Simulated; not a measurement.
# Screening in Bi2C3N6 (R32)

Aim: the electronic dielectric constant of Bi2C3N6 (R32) by perturbation theory, a sum over states and the RPA step of G0W0.

Method: linear response on PBE, plane waves, PAW.

This is a report of a sequence of runs, with most program output left out.

**1. Starting point**

The structure is trigonal, space group R32 (No. 155). Conventional cell: a = 6.768 Å, b = 6.768 Å, c = 15.282 Å, α = 90.00°, β = 90.00°, γ = 120.00°. Nearest to Bi lie 6 N at 2.45 to 2.49 Å. C has 2 N at 1.23 Å nearest. Nearest to N lie 1 C at 1.23 Å and 2 Bi at 2.45 to 2.49 Å. Farther neighbours and most contacts between anions are not listed.

Coordinates:

```cif
data_structure
_symmetry_space_group_name_H-M 'P 1'
_symmetry_Int_Tables_number 1
_cell_length_a 6.4203
_cell_length_b 6.4203
_cell_length_c 6.4203
_cell_angle_alpha 63.622
_cell_angle_beta 63.622
_cell_angle_gamma 63.622
_cell_volume 202.10
loop_
_atom_site_label
_atom_site_type_symbol
_atom_site_fract_x
_atom_site_fract_y
_atom_site_fract_z
_atom_site_occupancy
Bi1 Bi 0.17492 0.17492 0.17492 1
Bi2 Bi 0.82508 0.82508 0.82508 1
C3 C 0.00000 0.72460 0.27540 1
C4 C 0.72460 0.27540 0.00000 1
C5 C 0.27540 0.00000 0.72460 1
N6 N 0.38835 0.99202 0.84259 1
N7 N 0.99202 0.84259 0.38835 1
N8 N 0.84259 0.38835 0.99202 1
N9 N 0.15741 0.00798 0.61165 1
N10 N 0.61165 0.15741 0.00798 1
N11 N 0.00798 0.61165 0.15741 1
```

The cell and positions are those that the Materials Project relaxed with its own functionals (PBE, PBE+U or r2SCAN), kept fixed. Spin-orbit coupling is left out unless a step names it.

**2. Response to a homogeneous field**

The response to a uniform field gives ε∞, a yardstick for the screening that GW builds on its mesh.

This step: dielectric response by perturbation theory, PBE, plane waves, PAW; PAW set soft_1.

input.yaml reads:

```yaml
crystal:
  lattice:
    - [3.3842464878, 1.9538956208, 5.0940350304]
    - [-3.3842464878, 1.9538956208, 5.0940350304]
    - [0.0, -3.9077912415, 5.0940350304]
  atoms:
    - { symbol: Bi, position: [0.17491781, 0.17491781, 0.17491781] }
    - { symbol: Bi, position: [0.82508219, 0.82508219, 0.82508219] }
    - { symbol: C, position: [0.0, 0.72460066, 0.27539934] }
    - { symbol: C, position: [0.72460066, 0.27539934, 0.0] }
    - { symbol: C, position: [0.27539934, 0.0, 0.72460066] }
    - { symbol: "N", position: [0.38835078, 0.99201894, 0.84259242] }
    - { symbol: "N", position: [0.99201894, 0.84259242, 0.38835078] }
    - { symbol: "N", position: [0.84259242, 0.38835078, 0.99201894] }
    - { symbol: "N", position: [0.15740758, 0.00798106, 0.61164922] }
    - { symbol: "N", position: [0.61164922, 0.15740758, 0.00798106] }
    - { symbol: "N", position: [0.00798106, 0.61164922, 0.15740758] }
kpoints:
  mp_grid: { grid: [4, 4, 4] }
hamiltonian:
  xc: pbe
  pseudopotentials: { kind: paw, paw: { folder: soft_1 } }
scf:
  occupations: { method: fixed }
dielectric: {}
```

Command:

```bash
dft run input.yaml --threads 2 --pin off --max-ram 92160MiB --backend cuda --events-out ev --progress --plain --runs-dir out --devices 1 --max-vram 13GiB
```

It took 42 s on 1 × NVIDIA H100 80GB HBM3 (shared by 6 runs) with 2 threads of AMD EPYC 7R13 (Zen 3), shared host; peak memory 2.2 GiB.

This step gave:

```yaml
stated_error_of_eps_infinity: 0.054
```

One over ε∞ averages 0.20, somewhat under the quarter of exact exchange in PBE0.

High-frequency dielectric tensor:

```
4.15 0.00 0.00
0.00 4.15 0.00
0.00 0.00 9.10
```

Born effective charge (e), principal values of the symmetric part by kind of site:

| atom | atoms with these values | low | middle | high | mean |
| --- | --- | --- | --- | --- | --- |
| Bi1 | 2 | 4.18 | 4.18 | 7.35 | 5.24 |
| C3 | 3 | -0.78 | -0.12 | 8.29 | 2.46 |
| N6 | 6 | -6.78 | -1.92 | -0.23 | -2.98 |

In full for C3:

```
 0.53  0.75 -2.39
 0.75 -0.34 -1.38
-2.49 -1.44  7.20
```

**3. Independent-particle spectrum**

The independent-particle spectrum shows where the oscillator strength lies, before excitons and local fields.

This step: independent-particle optics on PBE, plane waves, PAW; PAW set soft_1.

Changes to input.yaml since step 2:

```diff
@@ -24,2 +24,4 @@
   occupations: { method: fixed }
-dielectric: {}
+  n_extra_bands: 138
+output:
+  optics: { e_range: [0, 25], de: 0.1, sigma: 0.2 }
```

It took 45 s on 1 × NVIDIA H100 80GB HBM3 (shared by 6 runs) with 2 threads; peak memory 1.9 GiB.

Numbers from this step:

```yaml
eps_infinity_without_local_fields_xx_yy_zz: 4.615, 4.615, 9.754
electrons_in_the_f_sum_xx_yy_zz: 65.42, 65.42, 68.17
bands_in_the_explicit_sum_the_static_value_is_completed_to_all_bands: 174
```

The sum gives ε∞ = 4.62 and 9.75 without local fields.

The ε₂ has structure finer than the step of the table below, so its rows give means over 1 eV, whole bins alone (the curve runs from 0 to 25 eV). Peaks (eV: height): xx=yy 3.9: 4.89, 7.4: 3.64; zz 3.1: 26.2, 7.0: 4.83.

Independent particles, no local fields, Gaussian width 0.2 eV. Table of ε₂ by photon energy; means over each step:

| photon energy (eV) | xx=yy | zz |
| --- | --- | --- |
| 1 | 1.1e-4 | 0 |
| 2 | 0.288 | 0.306 |
| 3 | 2.67 | 18.2 |
| 4 | 4.53 | 13.9 |
| 5 | 3.89 | 7.81 |
| 6 | 2.00 | 2.24 |
| 7 | 2.70 | 4.49 |
| 8 | 2.91 | 3.27 |
| 9 | 2.52 | 1.59 |
| 10 | 2.19 | 0.666 |
| 11 | 1.58 | 0.788 |
| 12 | 1.69 | 0.653 |
| 13 | 1.65 | 0.800 |
| 14 | 1.72 | 0.986 |
| 15 | 1.27 | 1.39 |
| 16 | 1.00 | 1.72 |
| 17 | 0.827 | 0.905 |
| 18 | 0.770 | 0.648 |
| 19 | 0.605 | 0.575 |
| 20 | 0.488 | 0.467 |
| 21 | 0.386 | 0.314 |
| 22 | 0.375 | 0.261 |
| 23 | 0.330 | 0.211 |
| 24 | 0.324 | 0.211 |

The loss function has structure finer than the step of the table below, so its rows give means over 0.5 eV, whole bins alone (the curve runs from 0 to 25 eV). Peaks (eV: height): xx=yy 5.80: 0.349, 18.30: 1.15; zz 6.10: 0.569, 10.30: 1.45, 11.50: 1.49, 20.10: 1.63.

Independent particles, no local fields, Gaussian width 0.2 eV. Table of loss function by photon energy; means over each step:

| photon energy (eV) | xx=yy | zz |
| --- | --- | --- |
| 1.0 | 0 | 0 |
| 1.5 | 4.3e-4 | 0 |
| 2.0 | 0.00784 | 2.1e-4 |
| 2.5 | 0.0202 | 0.00650 |
| 3.0 | 0.0556 | 0.0268 |
| 3.5 | 0.0848 | 0.0582 |
| 4.0 | 0.119 | 0.0702 |
| 4.5 | 0.158 | 0.0780 |
| 5.0 | 0.216 | 0.0685 |
| 5.5 | 0.306 | 0.128 |
| 6.0 | 0.297 | 0.414 |
| 6.5 | 0.198 | 0.269 |
| 7.0 | 0.165 | 0.210 |
| 7.5 | 0.225 | 0.223 |
| 8.0 | 0.294 | 0.248 |
| 8.5 | 0.319 | 0.245 |
| 9.0 | 0.329 | 0.299 |
| 9.5 | 0.335 | 0.405 |
| 10.0 | 0.449 | 1.00 |
| 10.5 | 0.520 | 1.30 |
| 11.0 | 0.512 | 1.24 |
| 11.5 | 0.460 | 1.38 |
| 12.0 | 0.471 | 1.09 |
| 12.5 | 0.512 | 0.805 |
| 13.0 | 0.473 | 0.688 |
| 13.5 | 0.487 | 0.588 |
| 14.0 | 0.536 | 0.592 |
| 14.5 | 0.623 | 0.520 |
| 15.0 | 0.810 | 0.450 |
| 15.5 | 0.898 | 0.506 |
| 16.0 | 0.896 | 0.512 |
| 16.5 | 0.970 | 0.750 |
| 17.0 | 1.04 | 1.13 |
| 17.5 | 0.947 | 1.42 |
| 18.0 | 1.07 | 1.43 |
| 18.5 | 1.14 | 1.40 |
| 19.0 | 1.12 | 1.50 |
| 19.5 | 1.11 | 1.49 |
| 20.0 | 1.12 | 1.58 |
| 20.5 | 0.966 | 1.60 |
| 21.0 | 0.769 | 1.27 |
| 21.5 | 0.715 | 1.01 |
| 22.0 | 0.670 | 0.823 |
| 22.5 | 0.602 | 0.668 |
| 23.0 | 0.526 | 0.506 |
| 23.5 | 0.467 | 0.410 |
| 24.0 | 0.419 | 0.376 |
| 24.5 | 0.385 | 0.313 |

Independent particles, no local fields, Gaussian width 0.2 eV. Table of ε₁ by photon energy:

| photon energy (eV) | xx=yy | zz |
| --- | --- | --- |
| 0.0 | 4.59 | 9.73 |
| 0.5 | 4.63 | 9.90 |
| 1.0 | 4.77 | 10.4 |
| 1.5 | 5.08 | 11.6 |
| 2.0 | 5.67 | 14.0 |
| 2.5 | 6.48 | 22.1 |
| 3.0 | 6.89 | 17.9 |
| 3.5 | 5.55 | -0.402 |
| 4.0 | 3.99 | 0.781 |
| 4.5 | 2.75 | -2.60 |
| 5.0 | 1.52 | -7.84 |
| 5.5 | 1.23 | -3.82 |
| 6.0 | 1.67 | -0.731 |
| 6.5 | 2.38 | 1.01 |
| 7.0 | 3.07 | -0.270 |
| 7.5 | 1.78 | -1.76 |
| 8.0 | 1.21 | -1.28 |
| 8.5 | 1.25 | -2.02 |
| 9.0 | 1.31 | -1.67 |
| 9.5 | 0.917 | -1.24 |
| 10.0 | 0.425 | -0.485 |
| 10.5 | 0.613 | -0.00600 |
| 11.0 | 0.800 | 0.0349 |
| 11.5 | 1.01 | 0.156 |
| 12.0 | 0.778 | 0.421 |
| 12.5 | 0.771 | 0.639 |
| 13.0 | 0.882 | 0.692 |
| 13.5 | 0.695 | 0.859 |
| 14.0 | 0.418 | 0.847 |
| 14.5 | 0.294 | 0.970 |
| 15.0 | 0.0837 | 1.09 |
| 15.5 | 0.271 | 0.689 |
| 16.0 | 0.326 | 0.461 |
| 16.5 | 0.307 | -0.281 |
| 17.0 | 0.352 | -0.143 |
| 17.5 | 0.445 | 0.0400 |
| 18.0 | 0.354 | 0.189 |
| 18.5 | 0.378 | 0.235 |
| 19.0 | 0.416 | 0.237 |
| 19.5 | 0.438 | 0.267 |
| 20.0 | 0.433 | 0.268 |
| 20.5 | 0.501 | 0.298 |
| 21.0 | 0.590 | 0.386 |
| 21.5 | 0.627 | 0.445 |
| 22.0 | 0.650 | 0.501 |
| 22.5 | 0.674 | 0.544 |
| 23.0 | 0.720 | 0.608 |
| 23.5 | 0.768 | 0.678 |
| 24.0 | 0.812 | 0.722 |
| 24.5 | 0.880 | 0.802 |
| 25.0 | 0.938 | 0.890 |

**4. RPA screening from the G0W0 run**

G0W0 replaces the xc potential by the self-energy, built once from these orbitals. Only a window of levels is corrected, while the sums run over the empty bands that the input names. This step takes PAW set soft_1 files.

This step: G0W0 on PBE, plane waves, PAW; PAW set soft_1.

Changes to input.yaml since step 3:

```diff
@@ -24,4 +24,7 @@
   occupations: { method: fixed }
-  n_extra_bands: 138
-output:
-  optics: { e_range: [0, 25], de: 0.1, sigma: 0.2 }
+gw:
+  n_empty_bands: 1017
+  ecut_chi: 170.0
+  qp_bands: [v3, c3]
+  qp_kpoints: band_edges
+  screening: { model: contour_deformation }
```

It took 2.3 min on 1 × NVIDIA H100 80GB HBM3 (shared by 6 runs) with 2 threads; peak memory 4.4 GiB; 3.4 min of CPU time.

Numbers from this step:

- bands summed: 1053
- RPA ε∞ on this mesh (eigenvalues): 3.966, 3.966, 8.671
- plane waves in the screening matrix: 1007
- G0W0 gap on the mesh: 2.339 eV
- k of the valence top: 0, 0, 0
- k of the conduction bottom: 0.25, 0.25, 0.25
- starting gap on the mesh: 1.544 eV
- least direct G0W0 gap on the computed points: 2.868 eV

The gap on the mesh goes from 1.54 eV to 2.34 eV, a correction of +0.80 eV. Between the two edge states, bare exchange in place of the xc potential would open the gap by 5.58 eV, and correlation takes back 4.79 eV.

Mean over the mesh in bins of 0.25 1/Å. Static inverse dielectric function, diagonal against length of q+G:

length of q+G (Å⁻¹), static inverse dielectric function, diagonal and a bar from the least value:
```
     0.31      0.227 
     0.54      0.297 ###
     0.78      0.382 ######
     1.02      0.465 #########
     1.27      0.545 #############
     1.51      0.610 ###############
     1.75      0.667 #################
     2.00      0.718 ###################
     2.26      0.760 #####################
     2.51      0.795 ######################
     2.76      0.823 ########################
     3.01      0.848 #########################
     3.26      0.869 #########################
     3.51      0.888 ##########################
     3.75      0.903 ###########################
     4.00      0.917 ###########################
     4.25      0.928 ############################
     4.50      0.939 ############################
     4.75      0.947 ############################
     5.00      0.955 #############################
     5.25      0.962 #############################
     5.50      0.968 #############################
     5.75      0.973 #############################
     6.00      0.977 ##############################
     6.25      0.981 ##############################
     6.50      0.985 ##############################
     6.65      0.986 ##############################
```

**5. The values together**

Times are wall times on 1 × NVIDIA H100 80GB HBM3 (shared by 6 runs) with 2 threads of AMD EPYC 7R13 (Zen 3), shared host, good to a factor of about two.

| method | mesh | ε∞, low | middle | high | mean | time |
| --- | --- | --- | --- | --- | --- | --- |
| perturbation theory (local fields and xc kernel) | 4×4×4 (response on 64 points) | 4.15 | 4.15 | 9.10 | 5.80 | 42 s |
| sum over states (no local fields) | 4×4×4 | 4.62 | 4.62 | 9.75 | 6.33 | 45 s |
| RPA with local fields, on the GW mesh | 4×4×4 | 3.97 | 3.97 | 8.67 | 5.53 | 2.3 min |

**6. Summary of results**

| Item | Value |
| --- | --- |
| perturbation theory (local fields and xc kernel) | 4.15, 4.15, 9.10 |
| sum over states (no local fields) | 4.62, 4.62, 9.75 |
| RPA with local fields, on the GW mesh | 3.97, 3.97, 8.67 |

What this shows: Mean Born effective charge: Bi1 5.24, C3 2.46, N6 -2.98 e. Distinct peaks of the ε₂ (xx=yy) stand at 3.9 and 7.4 eV; the one at 3.9 eV is strongest. Distinct peaks of the loss function (xx=yy) stand at 5.8 and 18.3 eV; the one at 18.3 eV is strongest. The sum without local fields gives 6.33 in the mean against 5.80 by perturbation theory; local fields lower ε∞ and the xc kernel gives part of it back, though the sum also carries the error of its own mesh. The RPA values on the 4×4×4 mesh average 0.95 times those of perturbation theory (means 5.53 and 5.80, which can hide unlike anisotropies). Without the xc kernel RPA should lie a little lower, as the mean does. Ions are clamped, so the lattice part of the static constant is not in these numbers.

[Paths, hosts, dates, memory and timing lines, banners, echoed tables and standing remarks are left out of the program output.]

[Logs are printed without paths, hosts, clocks, repeated set-up lines and the standing remarks that a program may print on its own settings, such as how far it seeks lower states.]

[Runs of the session that timed out or met a known fault of the program may be left out.]

[Cells called generated may have been cut or substituted from an entry of the Crystallography Open Database or the Materials Project.]

[Hosts, paths, dates, database ids (printed as entryN), source tags and the programs' standing remarks are cut or masked in the printed files.]
